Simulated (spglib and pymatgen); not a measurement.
## MgTe(PbO3)2 in Fm-3m

```cif
data_Mg4O24Pb8Te4
_chemical_formula_sum 'Mg4 Te4 Pb8 O24'
_space_group_name_H-M_alt 'Fm-3m'
_space_group_IT_number 225
_space_group_name_Hall '-F 4 2 3'
_cell_length_a 8.07631
_cell_length_b 8.07631
_cell_length_c 8.07631
_cell_angle_alpha 90.000
_cell_angle_beta 90.000
_cell_angle_gamma 90.000
loop_
_atom_site_label
_atom_site_type_symbol
_atom_site_symmetry_multiplicity
_atom_site_Wyckoff_symbol
_atom_site_fract_x
_atom_site_fract_y
_atom_site_fract_z
_atom_site_occupancy
Mg1 Mg 4 a 0.00000 0.00000 0.00000 1
Te1 Te 4 b 0.50000 0.50000 0.50000 1
Pb1 Pb 8 c 0.25000 0.25000 0.25000 1
O1 O 24 e 0.00000 0.00000 0.25919 1
```

Question: Decompose the zone-centre vibrations into irreducible representations and say which are IR or Raman active.

Answer: Point group m-3m, 10 atoms in the primitive cell, 30 modes. Γ = A1g + Eg + T1g + 2T2g + 5T1u + T2u. Acoustic: T1u. IR active: 4T1u. Raman active: A1g + Eg + 2T2g. Silent: T1g + T2u. (Labels as in phonopy's character tables, standard setting.)

Coordinates from mp-21309 of the Materials Project (computed, not measured). (spglib and pymatgen; tolerance 0.01 Å.)
